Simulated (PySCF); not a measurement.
C4H8Si, SMILES C=C[SiH2]C=C.

Geometry: ωB97X-D3(BJ)/def2-SVP. One conformer was computed; it need not be the lowest.

The numbers are results of SMD-M06-2X/def2-SVP (PySCF), not measurements.

Solvation free energies are E(SMD) − E(gas) at the gas-phase geometry, for 1 M in both phases. In vacuum the dipole moment is 0.63 D.

Computed solvation free energies in water, dichloromethane, ethanol:
```
solvent          ΔG(solv) (kcal/mol)  its non-electrostatic (CDS) part  dipole (D)
---------------  -------------------  --------------------------------  ----------
water                            3.1                               5.6        0.82
dichloromethane                 -2.1                               0.0        0.79
ethanol                         -0.9                               1.5        0.81
```
